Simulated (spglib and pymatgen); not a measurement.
Space group Pnma (No. 62); a = 9.1178 Å, b = 3.7635 Å, c = 14.4736 Å, α = 90.00°, β = 90.00°, γ = 90.00°

```csv
atom,site,symmetry,x,y,z
Sn,4c,.m.,0.1592,0.2500,0.0510
Sn,4c,.m.,0.0300,0.2500,0.6645
S,4c,.m.,0.0208,0.2500,0.8960
S,4c,.m.,0.1672,0.2500,0.4982
S,4c,.m.,0.2803,0.2500,0.2075
```

Question: List the strongest reflections for Mo Kα radiation (λ = 0.71073 Å).

Answer: Simulated powder pattern, Mo Kα, λ = 0.71073 Å (kinematic, ideal powder, no thermal factors, no anomalous dispersion; the 30 strongest lines at most, above 1 %, up to 2θ = 45°):

| 2θ (°) | d (Å) | I/Imax (%) | hkl |
|---|---|---|---|
| 5.63 | 7.237 | 24 | (002) |
| 7.19 | 5.668 | 85 | (102) |
| 9.56 | 4.264 | 84 | (103) |
| 10.57 | 3.857 | 22 | (202) |
| 12.06 | 3.382 | 26 | (111) |
| 12.31 | 3.314 | 22 | (203) |
| 13.02 | 3.135 | 54 | (112) |
| 13.72 | 2.974 | 22 | (301) |
| 14.07 | 2.902 | 64 | (210) |
| 14.35 | 2.846 | 100 | (211) |
| 14.41 | 2.834 | 35 | (204) |
| 14.80 | 2.759 | 21 | (105) |
| 15.16 | 2.694 | 39 | (212) |
| 16.72 | 2.444 | 28 | (205) |
| 17.53 | 2.332 | 18 | (106) |
| 17.82 | 2.295 | 63 | (015) |
| 18.81 | 2.174 | 17 | (402) |
| 19.27 | 2.123 | 14 | (313) |
| 20.69 | 1.979 | 74 | (314) |
| 21.76 | 1.883 | 32 | (412)+(207) |
| 21.77 | 1.882 | 35 | (020) |
| 23.07 | 1.777 | 19 | (117) |
| 23.83 | 1.722 | 17 | (123) |
| 25.21 | 1.628 | 19 | (504) |
| 25.58 | 1.605 | 23 | (118) |
| 28.96 | 1.421 | 21 | (309) |
| 33.55 | 1.231 | 15 | (524) |
| 36.04 | 1.149 | 18 | (519) |
| 36.52 | 1.134 | 20 | (329) |
| 38.03 | 1.091 | 14 | (810)+(4 1 11) |

Coordinates from mp-1509 of the Materials Project (computed, not measured). Analysis: spglib and pymatgen, 0.01 Å.
